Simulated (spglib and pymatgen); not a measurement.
Space group I4/mcm (No. 140); a = 10.6945 Å, b = 10.6945 Å, c = 5.1817 Å, α = 90.00°, β = 90.00°, γ = 90.00°

| atom | site | symmetry | x | y | z |
|---|---|---|---|---|---|
| Nb | 4b | -42m | 0.0000 | 0.5000 | 0.2500 |
| Nb | 16k | m.. | 0.0711 | 0.2171 | 0.0000 |
| Ga | 4a | 422 | 0.0000 | 0.0000 | 0.2500 |
| Sn | 8h | m.2m | 0.3316 | 0.1684 | 0.0000 |

**Question.** Expand the sites to the full conventional cell.

**Answer.** 32 atoms, in fractional coordinates:

```csv
atom,x,y,z
Nb,0.0000,0.5000,0.2500
Nb,0.0000,0.5000,0.7500
Nb,0.5000,0.0000,0.2500
Nb,0.5000,0.0000,0.7500
Nb,0.0711,0.2171,0.0000
Nb,0.0711,0.7829,0.5000
Nb,0.2171,0.0711,0.5000
Nb,0.2171,0.9289,0.0000
Nb,0.2829,0.4289,0.0000
Nb,0.2829,0.5711,0.5000
Nb,0.4289,0.2829,0.5000
Nb,0.4289,0.7171,0.0000
Nb,0.5711,0.2829,0.0000
Nb,0.5711,0.7171,0.5000
Nb,0.7171,0.4289,0.5000
Nb,0.7171,0.5711,0.0000
Nb,0.7829,0.0711,0.0000
Nb,0.7829,0.9289,0.5000
Nb,0.9289,0.2171,0.5000
Nb,0.9289,0.7829,0.0000
Ga,0.0000,0.0000,0.2500
Ga,0.0000,0.0000,0.7500
Ga,0.5000,0.5000,0.2500
Ga,0.5000,0.5000,0.7500
Sn,0.1684,0.3316,0.5000
Sn,0.1684,0.6684,0.0000
Sn,0.3316,0.1684,0.0000
Sn,0.3316,0.8316,0.5000
Sn,0.6684,0.1684,0.5000
Sn,0.6684,0.8316,0.0000
Sn,0.8316,0.3316,0.0000
Sn,0.8316,0.6684,0.5000
```

Structure: Materials Project mp-17230, relaxed with DFT. (spglib and pymatgen; tolerance 0.01 Å.)
